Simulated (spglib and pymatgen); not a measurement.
Simulated powder pattern, Cu Kα1, λ = 1.54056 Å (kinematic, ideal powder, no thermal factors, no anomalous dispersion; the 14 strongest lines at most, above 1 %, up to 2θ = 90°):

| 2θ (°) | I/Imax (%) |
|---|---|
| 12.73 | 23 |
| 28.70 | 16 |
| 31.50 | 52 |
| 38.28 | 100 |
| 38.84 | 43 |
| 41.03 | 7.8 |
| 60.64 | 19 |
| 63.83 | 9.2 |
| 65.77 | 10 |
| 67.30 | 7.9 |
| 72.92 | 15 |
| 78.73 | 9.9 |
| 79.09 | 7.5 |
| 80.52 | 9.4 |

Task: Pick the candidate that matches the pattern.
(A) CdI2, P-3m1 (No. 164), a = b = 4.2919 Å, c = 43.3968 Å, α = β = 90.00°, γ = 120.00°
(B) RbCd13, Fm-3c (No. 226), a = b = c = 13.9002 Å, α = β = γ = 90.00°
(C) CsRb, Cmmm (No. 65), a = 6.0757 Å, b = 8.5063 Å, c = 8.3899 Å, α = β = γ = 90.00°
(D) Rb2O3, I-42d (No. 122), a = b = 8.9698 Å, c = 10.3834 Å, α = β = γ = 90.00°

Result: B, RbCd13, Fm-3c (No. 226), a = b = c = 13.9002 Å, α = β = γ = 90.00°

Other candidates: Rb2O3, DFT-relaxed, Materials Project mp-1188205; CdI2, DFT-relaxed, Materials Project mp-567402; CsRb, DFT-relaxed, Materials Project mp-1225895.

The structure is the DFT-relaxed one (GGA, GGA+U or r2SCAN) of Materials Project entry mp-1040. By spglib and pymatgen, symprec 0.01 Å.
